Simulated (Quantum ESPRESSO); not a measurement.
# BaSiO3: field gradients at the nuclei

```
BaO3Si
1.0
    4.63802     0.00000     0.00000
    0.00000     5.69167     0.00000
    0.00000     0.00000    12.70791
Ba Si O
4 4 12
Direct
  0.72941   0.81560   0.85791
  0.77059   0.18440   0.35791
  0.22941   0.68440   0.14209
  0.27059   0.31560   0.64209
  0.18108   0.30347   0.92703
  0.31892   0.69653   0.42703
  0.68108   0.19653   0.07297
  0.81892   0.80347   0.57297
  0.24022   0.58017   0.90636
  0.25978   0.41983   0.40636
  0.74022   0.91983   0.09364
  0.75978   0.08017   0.59364
  0.24951   0.12164   0.83252
  0.25049   0.87836   0.33252
  0.74951   0.37836   0.16748
  0.75049   0.62164   0.66748
  0.67084   0.72318   0.45744
  0.82916   0.27682   0.95744
  0.17084   0.77682   0.54256
  0.32916   0.22318   0.04256
```
The geometry is a computed Materials Project entry, not a measured one. It is BaSiO3 in P2₁2₁2₁; whether this form has been observed was not checked. Stability against distortions was not tested. Forces on the atoms reach 0.20 eV/Å at this level.

Computed: field gradients by PBE PAW (JTH datasets; density from pw.x of a modified build of Quantum ESPRESSO, gradients reconstructed from it by a script), 22.5 Ha, k-mesh 5×4×2 through Γ.

| site | site symmetry | Vzz (10²¹ V/m²) | η_Q | ∣C_Q∣ (MHz) |
|---|---|---|---|---|
| Ba (atoms 1, 2, 3, 4) | 1 | 9.59 | 0.62 | 56.8 (¹³⁷Ba) |
| Si (atoms 5, 6, 7, 8) | 1 | -4.04 | 0.81 | – |
| O1 (atoms 9, 10, 11, 12) | 1 | 3.91 | 0.35 | 2.42 (¹⁷O) |
| O2 (atoms 13, 14, 15, 16) | 1 | 4.42 | 0.19 | 2.74 (¹⁷O) |
| O3 (atoms 17, 18, 19, 20) | 1 | 7.00 | 0.36 | 4.33 (¹⁷O) |

Quadrupole moments taken as inputs (sizes, barn, from the tables of PySCF and pymatgen): ¹³⁷Ba 0.245, ¹⁷O 0.0256.

Principal values are ordered |Vxx| ≤ |Vyy| ≤ |Vzz|, η = (Vxx − Vyy)/Vzz, and C_Q = eQVzz/h is given by its size. Cores are frozen. Against all-electron runs on small test molecules, this scheme's |Vzz| missed by −6 % on Si, −2 to +6 % on O. Ba had no test against all-electron runs. Spin–orbit coupling is left out, a limit on Ba.
